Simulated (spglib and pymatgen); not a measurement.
A powder of TaBe3 is trigonal.

Simulated powder pattern, Cu Kα1, λ = 1.54056 Å (kinematic, ideal powder, no thermal factors, no anomalous dispersion; the 18 strongest lines at most, above 1 %, up to 2θ = 90°):

```tsv
2θ (°)	I/Imax (%)
12.70	13
22.95	100
25.55	22
28.35	9.0
37.77	56
39.58	52
41.43	31
46.25	21
47.71	33
55.86	16
58.64	10
62.47	14
66.97	10
70.62	19
71.82	9.3
73.08	12
77.63	8.2
80.82	10
```

**Question.** What lattice and cell parameters give these lines?

**Answer.** Centring R, a = b = 4.5497 Å, c = 20.9015 Å, α = β = 90.00°, γ = 120.00°. Lines: 12.70° (0003), 22.95° (1 0 -1 1), 25.55° (0006), 28.35° (1 0 -1 4), 37.77° (1 0 -1 7), 39.58° (1 1 -2 0), 41.43° (0 1 -1 8), 46.25° (0 2 -2 1), 47.71° (1 1 -2 6), 55.86° (0 2 -2 7), 58.64° (2 0 -2 8), 62.47° (2 1 -3 1), 66.97° (0 1 -1 14), 70.62° (2 1 -3 7), 71.82° (3 0 -3 0), 73.08° (1 2 -3 8), 77.63° (3 0 -3 6)+(0 3 -3 6), 80.82° (1 1 -2 15). The structure behind the pattern has space group R-3m, hexagonal axes (No. 166); the lines alone need not fix it.

The structure is the DFT-relaxed one (GGA, GGA+U or r2SCAN) of Materials Project entry mp-1102049. (spglib and pymatgen; tolerance 0.01 Å.)
